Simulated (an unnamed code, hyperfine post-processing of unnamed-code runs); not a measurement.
# Reading the 31P spectrum of NaLi2MnPCO7

Calculated values: DFT, PBEsol+U, plane-wave PAW, default files (PAW set soft_2), collinear spin, scalar-relativistic (unnamed code), contact and point-dipole shifts scaled to 330 K with Θ = 0 K (a pure Curie law); spin-only moments, above the ordering temperature.

```
Mn P Na O C Li
1.0
     5.12943    0.00000    0.00000
    -0.07262    6.70059    0.00000
    -0.29742   -0.26383    8.70009
Mn P Na O C Li
2 2 2 14 2 4
Direct
  0.78227 0.74745 0.65052
  0.22592 0.23622 0.34573
  0.29191 0.74668 0.42086
  0.72220 0.23935 0.57776
  0.75099 0.49450 0.24792
  0.73701 0.23598 0.91043
  0.64753 0.78427 0.10672
  0.03167 0.25600 0.10399
  0.46205 0.25305 0.12662
  0.18265 0.91611 0.31764
  0.20599 0.54976 0.33748
  0.59570 0.76301 0.43136
  0.80968 0.21717 0.40979
  0.19196 0.76295 0.58744
  0.41615 0.24206 0.57621
  0.83562 0.43195 0.65954
  0.82566 0.06577 0.67592
  0.56554 0.75394 0.85381
  0.97926 0.77279 0.94320
  0.26966 0.26001 0.89082
  0.25354 0.25794 0.03917
  0.73393 0.77044 0.96831
  0.26171 0.80058 0.09484
  0.78139 0.94669 0.29049
  0.22110 0.45904 0.71916
  0.21890 0.03627 0.71427
```

31P MAS at 2.35 T (40.5 MHz), 60 kHz, 330 K; contact and dipolar shift alone, no orbital or quadrupolar part; lines under 1.5 % of the strongest are left out. NMR lines, with heights relative to the strongest:

```
position (ppm)  intensity
       11838.0        3.5
       13318.0        100
       13973.4        3.5
       14798.0        4.0
       15453.4        100
       16933.4        4.1
```

**Question.** Which lines are isotropic ones rather than spinning sidebands, and which P atoms give them?

Sidebands are spaced by 1480 ppm (the spinning rate over the resonance of 40.5 MHz). An isotropic line need not be the tallest: it is the area-weighted centre of its own family of sidebands, and the one that stays put when the rate is changed. Isotropic shifts: 15453 ppm for atom 3 (4 Mn through links of 118 to 126° (2), 130° (1) and 144° (1)), reduced anisotropy -1075 ppm; 13318 ppm for atom 4 (4 Mn through links of 115 to 123° (2) and 132 to 138° (2)), reduced anisotropy -1054 ppm. The families' total areas stand as 1:1; where areas are equal the match rests on the calculation.

Wall times in the study that this comes from, which may hold more runs than are used here (unnamed code, NaLi2MnPCO7, 26 atoms, cutoff 420 eV), all on 8 threads of Arm Neoverse V2, shared host:

| run | level | k-mesh | runs | wall time |
| --- | --- | --- | --- | --- |
| relaxation of atoms and fields at the nuclei | PBEsol+U, spin-polarised | 4×3×2 | 1 | 80 s |
| SCF and fields at the nuclei | PBEsol+U, spin-polarised | 4×3×3 | 3 | 39 to 40 s each |
| SCF and fields at the nuclei | PBEsol, spin-polarised | 4×3×3 | 1 | 43 s |

[Logs are printed without paths, hosts, clocks, repeated set-up lines and the standing remarks that a program may print on its own settings, such as how far it seeks lower states.]

[Hosts, paths, dates, database ids (printed as entryN), source tags and the programs' standing remarks are cut or masked in the printed files.]
